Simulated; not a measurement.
# Converging the k-point mesh at a smearing width of 0.05 eV: TiN (I4mm, 2 atoms in the cell)

```yaml
crystal:
  lattice:
    - [0.00000, 2.13060, 2.13060]
    - [2.13060, 0.00000, 2.13060]
    - [2.13060, 2.13060, 0.00000]
  atoms:
    - { symbol: Ti, position: [0.01173, 0.01173, 0.98827] }
    - { symbol: N, position: [0.50000, 0.50000, 0.50000] }
```

Computed with PBEsol, default PAW files made with PBE (plane waves).

Base settings: basis.ecutwfc = 30.9 Ry; kpoints.mp_grid.grid = 13 13 13; hamiltonian.xc = pbesol; hamiltonian.pseudopotentials = {kind: paw} (the program's default PAW files); scf.occupations.method = fermi_dirac; scf.occupations.width = 0.0073 Ry.

In this ladder: scf.occupations.width = 0.0037 Ry.

The second cell is the first with its lattice scaled by 0.98.

Only quantities that move along the ladder and can be compared are tabulated.

The count of work is k-points × plane waves × bands × iterations; it is no time. 

The starting cell has typed, rounded lattice constants, without a prior relaxation at this level. Its lattice was rescaled by up to half a per cent. One atom was moved a little off its site on purpose. Spin polarisation is off; with an odd number of electrons in the cell that forces a metal, and a magnetic state may lie lower. In the base run, with a pressure of about -11 GPa the cell is away from its equilibrium volume at this level. The program's pressure includes its estimate of the finite-basis (Pulay) stress.

```csv
kpoints.mp_grid.grid,free energy less the last step's (meV/atom),energy of the compressed cell less the first (meV/atom),pressure (GPa),largest difference of a force vector from the last step's (eV/Å),count of work / last
5 5 5,0.99,-8.01,-10.58,0.014,0.0083
6 6 6,-4.94,-9.20,-10.90,0.024,0.014
7 7 7,0.56,-8.83,-10.76,0.006,0.018
8 8 8,5.07,-8.18,-10.59,0.002,0.027
10 10 10,-1.34,-9.01,-10.83,0.015,0.047
12 12 12,-0.67,-8.86,-10.79,0.007,0.075
15 15 15,0.10,-8.84,-10.78,0.004,0.13
18 18 18,0.21,-8.84,-10.77,0.000,0.22
21 21 21,0.22,-8.82,-10.77,0.001,0.33
26 26 26,-0.06,-8.89,-10.78,0.000,0.61
31 31 31,0.00,-8.88,-10.78,0.000,1.0
```

Coarsest kpoints.mp_grid.grid that holds the forces within 0.005 eV/Å of the last step, with all finer ones: 15 15 15, at 0.13 of the last step's count of work; the step before is off by 0.007 eV/Å.

Coarsest kpoints.mp_grid.grid that holds the pressure within 0.1 GPa of the last step, with all finer ones: 10 10 10, at 0.047 of the last step's count of work; the step before is off by 0.19 GPa.

Coarsest kpoints.mp_grid.grid that holds the free energy within 2 meV/atom of the last step, with all finer ones: 10 10 10, at 0.047 of the last step's count of work; the step before is off by 5.1 meV/atom.

The energy difference between the two cells stays within 1 meV/atom of the last step's from 5 5 5 on, the total only from 12 12 12 on: much of the error is common to both cells and cancels.

Keys are those of the program.
